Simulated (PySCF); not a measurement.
Gas-phase reaction: I2 + 4 SiCl3 → SiI2 + 3 SiCl4

Method: PySCF energies plus ideal-gas RRHO corrections (1 bar). 'Table' is the NASA 1993 thermochemical table (part measured, part estimated). After a fit of one offset per element over all species, the range-separated, M06-2X, PBE0/def2-QZVP and CCSD(T)/def2-TZVPP enthalpies, where run, lie to one side of the table for I2 (+16 kJ/mol), SiCl3 (+68 kJ/mol): a fault of the table's entry, another state or a shared error of the levels is possible; this was not checked at source. † marks an energy on the PBE0/def2-TZVP geometry and frequencies; other levels use their own. MP2 freezes the core. Open shells (unrestricted): SiCl3 (multiplicity 2); the rest are closed-shell singlets. I: scalar-relativistic def2 core potential, no spin-orbit coupling. For this reaction the table lies outside the span of B3LYP, CCSD(T), M06-2X, MP2, PBE0, r2SCAN, ωB97M-V, ωB97X-V in their largest bases here; which side is off was not settled. MP2 isn't extrapolated to the basis-set limit. The table's entry may be an old estimate for SiCl3, SiI2, SiCl4 (not checked at source).

PBE/def2-SVP gives ΔH°(298 K) = -601.8 kJ.

Question: What does MP2/def2-TZVPP† give, and where does the table lie?

Answer: MP2/def2-TZVPP†: -693.9 kJ. Table: -396.7 kJ.
